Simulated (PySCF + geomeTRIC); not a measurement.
Computed with BP86-D3(BJ)/def2-SVP run with PySCF + geomeTRIC. fastk is a local helper that only speeds up exchange builds. No frequencies were computed at this level.

```python
import json, numpy as np
from pyscf import gto, dft
from fastk import lowrank_exchange
atoms = """
Mo     0.330878     0.028278     0.146822
F     -0.319375     1.774078     0.018452
F      1.993852     0.840812     0.398085
C     -1.581770    -0.118383     1.167919
H     -1.889075    -1.062476     1.616806
H     -2.396817     0.193294     0.493051
H     -1.571765     0.622881     1.982368
C      1.252586    -1.263296     1.632012
H      2.203308    -1.667214     1.244744
H      0.696094    -2.106190     2.040878
H      1.527330    -0.628730     2.489173
C      0.758760     0.200775    -1.983828
H     -0.116398     0.105938    -2.631524
H      1.513802    -0.505946    -2.338857
H      1.163554     1.205567    -2.134195
C     -0.339326    -1.913806    -0.567983
H     -1.125163    -1.802714    -1.329497
H     -0.742305    -2.633421     0.147017
H      0.473613    -2.449257    -1.079942
"""
def scf(charge, spin, dm0=None):
    mol = gto.M(atom=atoms, basis='def2-svp', ecp={'Mo': 'def2-svp'}, charge=charge, spin=spin, verbose=3, max_memory=3360)
    mf = dft.KS(mol, xc='bp86').density_fit(auxbasis="def2-universal-jkfit")
    mf.disp = 'd3bj'
    mf.grids.level = 3
    mf.conv_tol = 1e-8
    mf.max_cycle = 120
    mf.level_shift = 0.25
    mf.kernel(dm0)
    if not mf.converged:
        mf = mf.newton().run(mf.mo_coeff, mf.mo_occ).undo_soscf()
    return mf
mf = scf(0, 0)
from pyscf.geomopt.geometric_solver import kernel as optimize
path = []
done, mol = optimize(mf, maxsteps=120, assert_convergence=False, callback=lambda env: path.append((env["energy"], bool(env["g_scanner"].converged))))
res = dict(converged=bool(done and path[-1][1]), energy=path[-1][0], path=[e for e, c in path], xyz=mol.atom_coords(unit="Angstrom").tolist(), nao=mol.nao)
json.dump(res, open("result.json", "w"))
```

Output:

```
converged SCF energy = -427.395085906392
Geometry optimization cycle 1
converged SCF energy = -427.395085910777
cycle 1: E = -427.395085911  dE = -427.395  norm(grad) = 0.049151
Geometry optimization cycle 2
converged SCF energy = -427.405900738482
cycle 2: E = -427.405900738  dE = -0.0108148  norm(grad) = 0.0411621
Geometry optimization cycle 3
converged SCF energy = -427.409856992536
cycle 3: E = -427.409856993  dE = -0.00395625  norm(grad) = 0.0277408
Geometry optimization cycle 4
converged SCF energy = -427.410982383472
cycle 4: E = -427.410982383  dE = -0.00112539  norm(grad) = 0.00837637
Geometry optimization cycle 5
converged SCF energy = -427.411168173675
cycle 5: E = -427.411168174  dE = -0.00018579  norm(grad) = 0.00779207
Geometry optimization cycle 6
converged SCF energy = -427.411340797636
cycle 6: E = -427.411340798  dE = -0.000172624  norm(grad) = 0.00323671
Geometry optimization cycle 7
converged SCF energy = -427.411390110324
cycle 7: E = -427.41139011  dE = -4.93127e-05  norm(grad) = 0.00166114
Geometry optimization cycle 8
converged SCF energy = -427.411399788307
cycle 8: E = -427.411399788  dE = -9.67798e-06  norm(grad) = 0.000572116
Geometry optimization cycle 9
converged SCF energy = -427.411398763571
cycle 9: E = -427.411398764  dE = 1.02474e-06  norm(grad) = 0.000925356
Geometry optimization cycle 10
converged SCF energy = -427.411395099985
cycle 10: E = -427.4113951  dE = 3.66359e-06  norm(grad) = 0.00127193
Geometry optimization cycle 11
converged SCF energy = -427.411396948036
cycle 11: E = -427.411396948  dE = -1.84805e-06  norm(grad) = 0.00104225
Geometry optimization cycle 12
converged SCF energy = -427.411397875993
cycle 12: E = -427.411397876  dE = -9.27957e-07  norm(grad) = 0.000900331
Geometry optimization cycle 13
converged SCF energy = -427.411398462753
cycle 13: E = -427.411398463  dE = -5.8676e-07  norm(grad) = 0.000773264
Geometry optimization cycle 14
converged SCF energy = -427.411399246147
cycle 14: E = -427.411399246  dE = -7.83394e-07  norm(grad) = 0.000632466
<class 'geometric.internal.Distance'> : 18
<class 'geometric.internal.Angle'> : 33
<class 'geometric.internal.OutOfPlane'> : 6
<class 'geometric.internal.Dihedral'> : 60
<class 'geometric.internal.TranslationX'> : 1
<class 'geometric.internal.TranslationY'> : 1
<class 'geometric.internal.TranslationZ'> : 1
<class 'geometric.internal.RotationA'> : 1
<class 'geometric.internal.RotationB'> : 1
<class 'geometric.internal.RotationC'> : 1
Step    0 : Gradient = 1.128e-02/2.018e-02 (rms/max) Energy = -427.3950859108
Step    1 : Displace = 1.057e-01/1.891e-01 (rms/max) Trust = 1.000e-01 (=) Grad = 9.443e-03/3.091e-02 (rms/max) E (change) = -427.4059007385 (-1.081e-02) Quality = 1.033
Step    2 : Displace = 6.753e-02/1.187e-01 (rms/max) Trust = 1.414e-01 (+) Grad = 6.364e-03/2.011e-02 (rms/max) E (change) = -427.4098569925 (-3.956e-03) Quality = 1.259
Step    3 : Displace = 4.144e-02/7.127e-02 (rms/max) Trust = 2.000e-01 (+) Grad = 1.922e-03/4.443e-03 (rms/max) E (change) = -427.4109823835 (-1.125e-03) Quality = 0.843
Step    4 : Displace = 3.239e-02/6.258e-02 (rms/max) Trust = 2.828e-01 (+) Grad = 1.788e-03/4.778e-03 (rms/max) E (change) = -427.4111681737 (-1.858e-04) Quality = 0.440
Step    5 : Displace = 1.908e-02/3.551e-02 (rms/max) Trust = 2.828e-01 (=) Grad = 7.426e-04/1.276e-03 (rms/max) E (change) = -427.4113407976 (-1.726e-04) Quality = 0.750
Step    6 : Displace = 1.080e-02/1.898e-02 (rms/max) Trust = 2.828e-01 (=) Grad = 3.811e-04/1.274e-03 (rms/max) E (change) = -427.4113901103 (-4.931e-05) Quality = 0.942
Step    7 : Displace = 2.906e-03/5.605e-03 (rms/max) Trust = 3.000e-01 (+) Grad = 1.313e-04/3.710e-04 (rms/max) E (change) = -427.4113997883 (-9.678e-06) Quality = 0.817
Step    8 : Displace = 3.232e-03/7.589e-03 (rms/max) Trust = 3.000e-01 (=) Grad = 2.123e-04/4.974e-04 (rms/max) E (change) = -427.4113987636 (+1.025e-06) Quality = -0.094
Step    9 : Displace = 1.609e-03/3.671e-03 (rms/max) Trust = 1.616e-03 (-) Grad = 2.918e-04/8.152e-04 (rms/max) E (change) = -427.4113951000 (+3.664e-06) Quality = -0.367
Step   10 : Displace = 7.313e-04/1.401e-03 (rms/max) Trust = 8.046e-04 (-) Grad = 2.391e-04/7.313e-04 (rms/max) E (change) = -427.4113969480 (-1.848e-06) Quality = 0.149
Step   11 : Displace = 4.256e-04/6.753e-04 (rms/max) Trust = 3.656e-04 (-) Grad = 2.028e-04/6.456e-04 (rms/max) E (change) = -427.4113978760 (-9.280e-07) Quality = 0.483
Step   12 : Displace = 3.876e-04/5.957e-04 (rms/max) Trust = 3.656e-04 (=) Grad = 1.726e-04/5.509e-04 (rms/max) E (change) = -427.4113984628 (-5.868e-07) Quality = 0.735
Step   13 : Displace = 3.658e-04/6.782e-04 (rms/max) Trust = 3.656e-04 (=) Grad = 1.389e-04/4.307e-04 (rms/max) E (change) = -427.4113992461 (-7.834e-07) Quality = 0.839
Converged! =D
```

Cost: roughly 11 core-minutes.
